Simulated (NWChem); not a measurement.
```json
[
 {"": "A", "SMILES": "O[SiH]1N=CC=N1", "formula": "C2H4N2OSi", "geometry optimised at": "B3LYP/6-31G* (spherical d)"},
 {"": "B", "SMILES": "BrC(F)(F)Cl", "formula": "CBrClF2", "geometry optimised at": "B3LYP/6-31G* (spherical d)"},
 {"": "C", "SMILES": "C([SiH2]N)(F)F", "formula": "CH5F2NSi", "geometry optimised at": "PBE0/def2-SVP"},
 {"": "D", "SMILES": "C=C[Si@H](F)CO", "formula": "C3H7FOSi", "geometry optimised at": "PBE-D3(BJ)/def2-SVP"}
]
```

Q: Rank by solvation free energy in water, lowest first, as NWChem gives it at M06-2X/def2-SVP with SMD on gas-phase geometries. Flexible species stand in one conformer each, which need not be the lowest.

A: A (-9.6 kcal/mol), D (-3.5 kcal/mol), C (-1.3 kcal/mol), B (1.6 kcal/mol)
